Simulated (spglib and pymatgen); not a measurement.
```cif
data_La2N6Os2
_chemical_formula_sum 'La2 Os2 N6'
_space_group_name_H-M_alt 'P21/m'
_space_group_IT_number 11
_space_group_name_Hall '-P 2yb'
_cell_length_a 3.83698
_cell_length_b 4.76672
_cell_length_c 7.40853
_cell_angle_alpha 90.000
_cell_angle_beta 97.115
_cell_angle_gamma 90.000
loop_
_atom_site_label
_atom_site_type_symbol
_atom_site_symmetry_multiplicity
_atom_site_Wyckoff_symbol
_atom_site_fract_x
_atom_site_fract_y
_atom_site_fract_z
_atom_site_occupancy
La1 La 2 e 0.08053 0.25000 0.28721 1
Os1 Os 2 e 0.51632 0.75000 0.09403 1
N1 N 2 e 0.46138 0.25000 0.63160 1
N2 N 2 e 0.01457 0.75000 0.09278 1
N3 N 2 e 0.70267 0.25000 0.53475 1
```

Problem. List the strongest reflections for Mo Kα radiation (λ = 0.71073 Å).

Solution. Simulated powder pattern, Mo Kα, λ = 0.71073 Å (kinematic, ideal powder, no thermal factors, no anomalous dispersion; the 30 strongest lines at most, above 1 %, up to 2θ = 45°):

| 2θ (°) | I/Imax (%) | hkl |
|---|---|---|
| 5.54 | 95 | (001) |
| 11.44 | 16 | (-1 0 1) |
| 12.67 | 55 | (101) |
| 14.02 | 100 | (012) |
| 14.30 | 82 | (-1 1 1) |
| 14.45 | 44 | (-1 0 2) |
| 15.30 | 84 | (111) |
| 16.82 | 30 | (-1 1 2) |
| 17.15 | 76 | (020) |
| 18.04 | 14 | (021) |
| 18.77 | 91 | (013) |
| 21.38 | 30 | (121) |
| 21.52 | 23 | (200) |
| 21.55 | 26 | (-2 0 1) |
| 22.50 | 27 | (-1 2 2) |
| 23.55 | 14 | (-1 0 4) |
| 25.09 | 17 | (-1 1 4) |
| 26.93 | 34 | (212) |
| 27.06 | 34 | (-2 1 3) |
| 27.41 | 17 | (114) |
| 27.64 | 22 | (220) |
| 27.67 | 25 | (-2 2 1) |
| 27.97 | 15 | (005) |
| 28.20 | 16 | (032) |
| 28.88 | 14 | (131) |
| 29.28 | 14 | (-1 2 4) |
| 30.92 | 21 | (033) |
| 33.00 | 18 | (025) |
| 36.62 | 13 | (232) |
| 36.72 | 13 | (-2 3 3) |

Coordinates from mp-989641 of the Materials Project (computed, not measured). Worked out with spglib and pymatgen to 0.01 Å.
